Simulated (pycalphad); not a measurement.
# Effect of Fe content in Ti-Fe

All values are pycalphad results on the COST 507 light-alloy database (1999) (1 atm), not direct measurements. The data set is of 1999 and partly superseded. Amounts are mole fractions of atoms. Kinetics are ignored, which matters at the lower temperatures.

| alloy | liquidus (°C) | first solid | solidus (°C) | phases at 577 °C |
|---|---|---|---|---|
| Ti-2.27Fe (at.%) | 1629 | BCC_A2 | 1547 | HCP_A3 0.82, BCC_A2 0.18 |
| Ti-3.41Fe (at.%) | 1609 | BCC_A2 | 1498 | HCP_A3 0.73, BCC_A2 0.27 |
| Ti-4.54Fe (at.%) | 1588 | BCC_A2 | 1455 | HCP_A3 0.63, BCC_A2 0.37 |
| Ti-9.08Fe (at.%) | 1496 | BCC_A2 | 1318 | BCC_A2 0.74, HCP_A3 0.26 |
| Ti-18.16Fe (at.%) | 1292 | BCC_A2 | 1139 | BCC_A2 0.84, FETI 0.16 |

Database names, with the compositions (at.%) that they take in these runs: FETI: Ti 50 Fe 50. BCC_A2 is bcc; HCP_A3 is hcp.
